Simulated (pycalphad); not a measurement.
An equivalent pycalphad script:

```python
from pycalphad import Database, equilibrium, calculate, variables as v
import numpy as np
db = Database('COST507.tdb')
comps = ['TA', 'AL', 'VA']
phases = ['AL3M_D022', 'AL3TA2_H', 'AL3TA2_L', 'BCC_A2', 'FCC_A1', 'LIQUID', 'SIGMA']
eq = equilibrium(db, comps, phases, {v.X('AL'): 0.1376, v.T: np.arange(3050, 499, -75), v.P: 101325, v.N: 1}, output=['HM', 'SM'])
```

Source of the numbers: pycalphad with the COST 507 light-alloy database (1999); pressure 1 atm. No gas phase is included, though pure Al would boil below 2777 °C. These are 1990s assessments: newer ones move some temperatures and phases. Phase fractions are per mole of atoms. Diffusion is slow at the low end, where real alloys seldom reach equilibrium.

Results at three of the temperatures:

```
T = 2375.00 K, P = 101325 Pa, N = 1 mol of atoms
G = -180874 J/mol, H = 56536 J/mol, S = 99.96 J/(mol K)  (SER reference)
chemical potentials (J/mol): Ta -177042, Al -204890
phase             fraction      x(Ta)      x(Al)
BCC_A2              0.8201     0.9058     0.0942
LIQUID              0.1799     0.6647     0.3353
```

```
T = 1625.00 K, P = 101325 Pa, N = 1 mol of atoms
G = -111780 J/mol, H = 26747 J/mol, S = 85.25 J/(mol K)  (SER reference)
chemical potentials (J/mol): Ta -105929, Al -148446
phase             fraction      x(Ta)      x(Al)
BCC_A2              0.6025     0.9498     0.0502
SIGMA               0.3975     0.7300     0.2700
```

```
T = 575.00 K, P = 101325 Pa, N = 1 mol of atoms
G = -35801 J/mol, H = -4105 J/mol, S = 55.12 J/(mol K)  (SER reference)
chemical potentials (J/mol): Ta -26439, Al -94478
phase             fraction      x(Ta)      x(Al)
SIGMA               0.5133     0.7333     0.2667
BCC_A2              0.4867     0.9985     0.0015
```

Changes of the phase set, refined by bisection:

```tsv
T (°C)	phases above	phases below
2755.0	liquid	bcc + liquid
1997.3	bcc + liquid	bcc + SIGMA
```

Database names, with the compositions (at.%) that they take in these runs: SIGMA: Ta 72 Al 27. BCC_A2 is bcc.
